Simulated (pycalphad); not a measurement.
Phase fractions of Nb-67.1Ti (at.%)

CALPHAD calculation (pycalphad, COST 507 light-alloy database (1999)), 1 atm. The data set is of 1999 and partly superseded. Amounts are mole fractions of atoms. Kinetics are ignored, which matters at the lower temperatures.

| T (K) | liquid | bcc | hcp |
|---|---|---|---|
| 2200 | 1.000 | - | - |
| 2100 | … | … | - |
| 2000 | - | 1.000 | - |
| 1000 | - | 1.000 | - |
| 900 | - | 0.993 | 0.007 |
| 800 | - | 0.436 | 0.564 |
| 700 | - | 0.349 | 0.651 |
| 600 | - | 0.336 | 0.664 |
| 500 | - | 0.331 | 0.669 |

**Question.** Some entries are withheld; supply them.

**Answer.** 
- 2100, liquid: 0.228
- 2100, bcc: 0.772
